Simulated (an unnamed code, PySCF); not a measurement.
Ways to break one bond of Br[SiH](Br)Br [tribromosilane]:

A. Br[SiH](Br)Br [tribromosilane] -> Br[SiH]Br + Br atom
B. Br[SiH](Br)Br → Br[Si](Br)Br + H atom

Quantity: bond dissociation energy (enthalpy at 298 K, with B3LYP-D3(BJ) rigid-rotor harmonic-oscillator terms), kcal/mol. Each molecule is optimised on its own at B3LYP-D3(BJ)/def2-TZVP (unnamed code). Frequencies are from the unnamed code or PySCF. Correlated levels leave the core frozen unless marked. UHF or UKS for open shells. Spin-orbit coupling is left out. The frozen core is the preceding noble-gas configuration, with the filled d and f shells of earlier blocks. No relativistic terms. Basis-set limits of correlation are two-point, X^-3; Hartree-Fock from the larger set.

```
   HF/def2-TZVPP (unnamed code)  B97M-V/def2-TZVPD (unnamed code)  CCSD(T)/def2-SVP (unnamed code)  CCSD(T)/CBS(def2-TZVPPD,def2-QZVPPD) (unnamed code)
-  ----------------------  --------------------------  -------------------------  ---------------------------------------------
A                    66.7                        92.0                       84.6                                     (withheld)
B                    70.4                        86.0                       84.7                                     (withheld)
```

Problem. Some entries are withheld; supply them.

Solution. 
- A, CCSD(T)/CBS(def2-TZVPPD,def2-QZVPPD) (unnamed code): 94.9
- B, CCSD(T)/CBS(def2-TZVPPD,def2-QZVPPD) (unnamed code): 89.7
